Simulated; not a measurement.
Consider the energy of configuration A over configuration B. The value is E(A) − E(B).

Cell A: a slab of composition Ti18CuN18 built on Ti (hcp, P6₃/mmc) (0001), with 18 atoms on that crystal's sites, 37 atoms, hexagonal cell of 8.82 Å (67.4 Å²), symmetry P3m1 within 0.02 Å, 4.8 Å thick under 16 Å of vacuum, in-plane vectors held at the crystal's; planes from bottom to top: Ti9 | N9 | Ti9 | N9 | Cu, its two faces unlike (dipole correction applied); foreign atoms: three times N bound to 6 Ti at 1.95–2.39 Å; three times N bound to 3 Ti at 1.89 Å; three times N bound to 3 Ti at 1.88–1.90 Å; three times N bound to 6 Ti at 1.95–2.37 Å; CuN3 bound through N to 3 Ti at 1.90–2.07 Å; three times N bound to 6 Ti at 1.92–2.27 Å; partly filled levels (a metallic host or states in the gap) with PBE; spin state with PBE: run without spin, k-point mesh 5×5×1.
```xyz
37
Lattice="8.8187 0.0000 0.0000 -4.4094 7.6372 0.0000 0.0000 0.0000 20.9259" Properties=species:S:1:pos:R:3 pbc="T T T"
Ti     0.0752     1.7406     8.0926
N     -0.0168     0.0097     9.0247
Ti     1.4901     0.8795    10.6654
N     -0.0038     1.6950    11.4843
Ti    -1.4698     4.2608     8.1269
N     -1.4698     2.5263     9.0247
Ti     0.0369     3.3965    10.6654
N     -1.4698     4.2260    11.4712
Ti    -2.9241     6.7797     8.1269
N     -2.9639     5.0774     9.0748
Ti    -1.4698     5.9401    10.7021
N     -2.9542     6.7971    11.4712
Ti     2.9396     1.7196     7.9068
N      2.9396     0.0281     9.0748
Ti     4.3890     0.8795    10.6654
N      2.9396     1.7468    11.5279
Ti     1.4892     4.2317     7.9068
N      1.4739     2.5481     9.1239
Ti     2.9396     3.3943    10.2719
N      1.5128     4.2181    11.5279
Ti    -0.0155     6.7797     8.1269
N      0.0244     5.0774     9.0748
Ti     1.4864     5.9070    10.6654
N      0.0147     6.7971    11.4712
Ti     5.8039     1.7406     8.0926
N      5.8960     0.0097     9.0247
Ti     7.3489     0.8486    10.6437
N      5.8830     1.6950    11.4843
Ti     4.3900     4.2317     7.9068
N      4.4052     2.5481     9.1239
Ti     5.8422     3.3965    10.6654
N      4.3664     4.2181    11.5279
Ti     2.9396     6.7018     8.0926
N      2.9396     5.0867     9.1239
Ti     4.3928     5.9070    10.6654
N      2.9396     6.7931    11.4843
Cu     2.9396     3.3943    12.7147
```

Cell B: a slab of composition Ti18CuN18 built on Ti (hcp, P6₃/mmc) (0001), with 18 atoms on that crystal's sites, 37 atoms, hexagonal cell of 8.82 Å (67.4 Å²), symmetry P3m1 within 0.02 Å, 4.6 Å thick under 16 Å of vacuum, in-plane vectors held at the crystal's; planes from bottom to top: Ti9 | N9 | Ti9 | N9 | Cu, its two faces unlike (dipole correction applied); foreign atoms: six times N bound to 6 Ti at 1.95–2.31 Å; CuN3 bound through N to 3 Ti at 1.89–1.97 Å; three times N bound to 3 Ti at 1.88–1.91 Å; N bound to 6 Ti at 1.95–2.41 Å; N bound to 6 Ti at 2.03–2.19 Å; three times N bound to 3 Ti at 1.88 Å and others; partly filled levels (a metallic host or states in the gap) with PBE; spin state with PBE: run without spin, k-point mesh 5×5×1.
```
CELL_PARAMETERS angstrom
      8.81874     0.00000     0.00000
     -4.40937     7.63725     0.00000
      0.00000     0.00000    20.64558
ATOMIC_POSITIONS crystal
  Ti 0.11846 0.22590 0.38577
  N  0.00124 0.00180 0.44020
  Ti 0.22161 0.10988 0.51032
  N  0.11130 0.22232 0.55859
  Ti 0.11320 0.55347 0.38940
  N  0.00124 0.33278 0.44020
  Ti 0.22161 0.44506 0.51032
  N  0.11160 0.55506 0.55407
  Ti 0.11320 0.89306 0.38940
  N  0.00000 0.66667 0.43329
  Ti 0.22422 0.77877 0.51575
  N  0.11160 0.88987 0.55407
  Ti 0.44077 0.22590 0.38577
  N  0.33389 0.00180 0.44020
  Ti 0.55428 0.11239 0.51688
  N  0.44435 0.22232 0.55859
  Ti 0.44077 0.54821 0.38577
  N  0.33333 0.33333 0.44358
  Ti 0.55678 0.44506 0.51032
  N  0.44435 0.55536 0.55859
  Ti 0.44101 0.88717 0.39362
  N  0.33389 0.66543 0.44020
  Ti 0.55428 0.77523 0.51688
  N  0.44478 0.88905 0.55651
  Ti 0.77949 0.22565 0.39362
  N  0.66667 0.00000 0.43856
  Ti 0.89144 0.11239 0.51688
  N  0.77761 0.22189 0.55651
  Ti 0.77360 0.55347 0.38940
  N  0.66487 0.33278 0.44020
  Ti 0.88789 0.44245 0.51575
  N  0.77680 0.55506 0.55407
  Ti 0.77949 0.88717 0.39362
  N  0.66487 0.66543 0.44020
  Ti 0.88789 0.77877 0.51575
  N  0.77761 0.88905 0.55651
  Cu 0.33333 0.33333 0.60627
```

All numbers come from an electronic-structure code, plane waves with PAW, its PAW set soft_1, cutoff 420 eV, 500 eV for r2SCAN. The structures are at rest with PBE, within the held lattices; other levels are single points on them. Neutral cells; Fermi-Dirac smearing of at most 0.10 eV in the solids, energies taken to zero width. The lattices are those relaxed with PBE or held as stated, so at other levels the solids can be strained, which adds to the spread. Larger cells are relaxed from a start prepared with the learned potential CHGNet, on a coarser mesh till forces fall under 0.03 eV/Å, which some starts already meet. A dispersion term (D3(BJ), or D4 for r2SCAN) was computed beside these levels and is taken off wherever the name lacks it. Space groups of crystals are read within 0.01 Å. Nuclei at rest; no vibrational terms. No structure search was made; lower ones may exist. No Hubbard U is applied. Values are for these cell sizes. Cell A has symmetry P3m1 within 0.02 Å and got no random move, so less symmetric positions, which may lie lower, weren't tried. Cell B has symmetry P3m1 within 0.02 Å and got no random move, so less symmetric positions, which may lie lower, weren't tried.

Q: What is the computed value (PBE)?

A: 0.29 eV for A less B, so B lies lower.

Q: What do the other levels give, and how wide is the spread?

A: 
```
Level   value (eV)  less PBE
------  ----------  --------
r2SCAN        0.39      0.10
```

The levels shown span 0.10 eV, from PBE (0.29) to r2SCAN (0.39).
